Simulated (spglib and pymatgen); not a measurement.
```yaml
crystal:
  lattice:
    - [10.34787, 0.00000, 0.00000]
    - [-5.17393, 8.96152, 0.00000]
    - [0.00000, 0.00000, 6.97344]
  atoms:
    - { symbol: Sm, position: [0.65679, 0.82839, 0.99722] }
    - { symbol: Sm, position: [0.82839, 0.65679, 0.49722] }
    - { symbol: Sm, position: [0.17161, 0.82839, 0.99722] }
    - { symbol: Sm, position: [0.34321, 0.17161, 0.49722] }
    - { symbol: Sm, position: [0.17161, 0.34321, 0.99722] }
    - { symbol: Sm, position: [0.82839, 0.17161, 0.49722] }
    - { symbol: Sm, position: [0.33333, 0.66667, 0.66818] }
    - { symbol: Sm, position: [0.66667, 0.33333, 0.16818] }
    - { symbol: Sm, position: [0.07118, 0.53559, 0.28795] }
    - { symbol: Sm, position: [0.53559, 0.07118, 0.78795] }
    - { symbol: Sm, position: [0.46441, 0.53559, 0.28795] }
    - { symbol: Sm, position: [0.92882, 0.46441, 0.78795] }
    - { symbol: Sm, position: [0.46441, 0.92882, 0.28795] }
    - { symbol: Sm, position: [0.53559, 0.46441, 0.78795] }
    - { symbol: Sm, position: [0.00000, 0.00000, 0.28212] }
    - { symbol: Sm, position: [0.00000, 0.00000, 0.78212] }
    - { symbol: Ga, position: [0.67215, 0.83607, 0.53244] }
    - { symbol: Ga, position: [0.83607, 0.67215, 0.03244] }
    - { symbol: Ga, position: [0.16393, 0.83607, 0.53244] }
    - { symbol: Ga, position: [0.32785, 0.16393, 0.03244] }
    - { symbol: Ga, position: [0.16393, 0.32785, 0.53244] }
    - { symbol: Ga, position: [0.83607, 0.16393, 0.03244] }
    - { symbol: Co, position: [0.33333, 0.66667, 0.05995] }
    - { symbol: Co, position: [0.66667, 0.33333, 0.55995] }
```

Task: Convert this structure to an XYZ file.

Result: 
```xyz
24
Lattice="10.3479 0.0000 0.0000 -5.1739 8.9615 0.0000 0.0000 0.0000 6.9734" Properties=species:S:1:pos:R:3 pbc="T T T"
Sm     2.5103     7.4237     6.9541
Sm     5.1739     5.8858     3.4673
Sm    -2.5103     7.4237     6.9541
Sm     2.6636     1.5378     3.4673
Sm     0.0000     3.0757     6.9541
Sm     7.6842     1.5378     3.4673
Sm     0.0000     5.9743     4.6595
Sm     5.1739     2.9872     1.1728
Sm    -2.0346     4.7997     2.0080
Sm     5.1739     0.6379     5.4947
Sm     2.0346     4.7997     2.0080
Sm     7.2085     4.1618     5.4947
Sm     0.0000     8.3236     2.0080
Sm     3.1394     4.1618     5.4947
Sm     0.0000     0.0000     1.9673
Sm     0.0000     0.0000     5.4541
Ga     2.6295     7.4925     3.7129
Ga     5.1739     6.0235     0.2262
Ga    -2.6295     7.4925     3.7129
Ga     2.5444     1.4690     0.2262
Ga     0.0000     2.9380     3.7129
Ga     7.8035     1.4690     0.2262
Co     0.0000     5.9743     0.4181
Co     5.1739     2.9872     3.9048
```

Structure: Materials Project mp-1191458, relaxed with DFT. Worked out with spglib and pymatgen to 0.01 Å.
